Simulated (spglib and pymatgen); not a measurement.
Space group Pnma (No. 62); a = 7.0495 Å, b = 4.3694 Å, c = 7.5753 Å, α = 90.00°, β = 90.00°, γ = 90.00°

```
atom  site  symmetry       x       y       z
----  ----  --------  ------  ------  ------
Tb      4c       .m.  0.4967  0.2500  0.2052
Ge      4c       .m.  0.1900  0.7500  0.0878
Pt      4c       .m.  0.2053  0.2500  0.9167
```

The cell is strained by -2 % along [111]; perpendicular directions and fractional coordinates are kept.

### Question
Which space group has the crystal after this change?

### Answer
Triclinic, point group -1 (order 2, from 8), Pearson symbol aP12. Geometry alone; nothing is said of energy. Sites in one of the equivalent settings:

Space group P-1 (No. 2); a = 4.3563 Å, b = 6.9943 Å, c = 7.5067 Å, α = 90.98°, β = 90.60°, γ = 90.56°

```tsv
atom	site	symmetry	x	y	z
Tb	2i	1	0.2500	0.4967	0.2052
Tb	2i	1	0.7500	0.0033	0.7052
Ge	2i	1	0.7500	0.1900	0.0878
Ge	2i	1	0.2500	0.3100	0.5878
Pt	2i	1	0.7500	0.2947	0.4167
Pt	2i	1	0.2500	0.2053	0.9167
```

Coordinates from mp-22324 of the Materials Project (computed, not measured). Analysis: spglib and pymatgen, 0.01 Å.
